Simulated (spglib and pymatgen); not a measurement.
## La2NiO4 structure problem

An unreduced description of a crystal follows.

```
CELL_PARAMETERS angstrom
     -5.60789    -5.60789    12.42323
      5.60789     0.00000    12.42323
      5.60789     5.60789     0.00000
ATOMIC_POSITIONS crystal
  La 0.24975 0.56173 0.83716
  La 0.24975 0.56173 0.31156
  La 0.97571 0.56173 0.06312
  La 0.27535 0.03613 0.86276
  La 0.97571 0.56173 0.53752
  La 0.95011 0.08733 0.51192
  La 0.22415 0.08733 0.28596
  La 0.00131 0.03613 0.08872
  Ni 0.61273 0.56173 0.18734
  Ni 0.61273 0.06173 0.18734
  Ni 0.61273 0.56173 0.68734
  Ni 0.61273 0.06173 0.68734
  O  0.79206 0.56173 0.82020
  O  0.69912 0.15467 0.72726
  O  0.11273 0.06173 0.43734
  O  0.88500 0.96879 0.50608
  O  0.52634 0.96879 0.64742
  O  0.61273 0.06173 0.93734
  O  0.43340 0.56173 0.96154
  O  0.43340 0.56173 0.55448
  O  0.11273 0.06173 0.93734
  O  0.61273 0.06173 0.43734
  O  0.58793 0.56173 0.41254
  O  0.13753 0.56173 0.46214
  O  0.63753 0.56173 0.96214
  O  0.08793 0.56173 0.91254
  O  0.34046 0.15467 0.86860
  O  0.79206 0.56173 0.41314
```

Task: Determine the space group and list the independent atoms.

Result: Tetragonal, point group 4/mmm, Pearson symbol tP28; the primitive cell holds 28 atoms. Sites, in one of the equivalent choices of origin:

Space group P4₂/ncm, origin choice 1 (No. 138); a = b = 5.608 Å, c = 12.423 Å, α = β = γ = 90.00°

| atom | site | symmetry | x | y | z |
|---|---|---|---|---|---|
| La | 8i | ..m | 0.2628 | 0.2372 | 0.1130 |
| Ni | 4d | ..2/m | 0.7500 | 0.7500 | 0.7500 |
| O | 4a | 2.22 | 0.0000 | 0.0000 | 0.2500 |
| O | 4e | 2.mm | 0.0000 | 0.5000 | 0.2252 |
| O | 8i | ..m | 0.7035 | 0.2035 | 0.0707 |

The structure is the DFT-relaxed one (GGA, GGA+U or r2SCAN) of Materials Project entry mp-21874. Worked out with spglib and pymatgen to 0.01 Å.
